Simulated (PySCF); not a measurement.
Gas-phase reaction: 2 MoO3 + CH4 + 3 CO2 = 2 MoO2(OH)2 + 4 CO

Method: PySCF energies plus ideal-gas RRHO corrections (1 bar). † marks an energy on the PBE0/def2-TZVP geometry and frequencies. MP2 freezes the core. All species are closed-shell singlets. B3LYP is the form with VWN-RPA correlation. Mo: scalar-relativistic def2 core potential, no spin-orbit coupling. MP2 isn't extrapolated to the basis-set limit. Strong static correlation: MoO3.

B3LYP/def2-TZVP† gives ΔH°(298 K) = -161 kJ.

Problem. What do MP2/def2-TZVPP†, MP2/def2-SVP†, PBE/def2-TZVP† give?

Solution. MP2/def2-TZVPP†: -131 kJ; MP2/def2-SVP†: -93 kJ; PBE/def2-TZVP†: -41 kJ. For scale, ΔH°(298 K) is -161 kJ at this level, -265 kJ at ωB97M-V/def2-TZVP†, and runs from -423 to 422 kJ over the 18 levels computed.
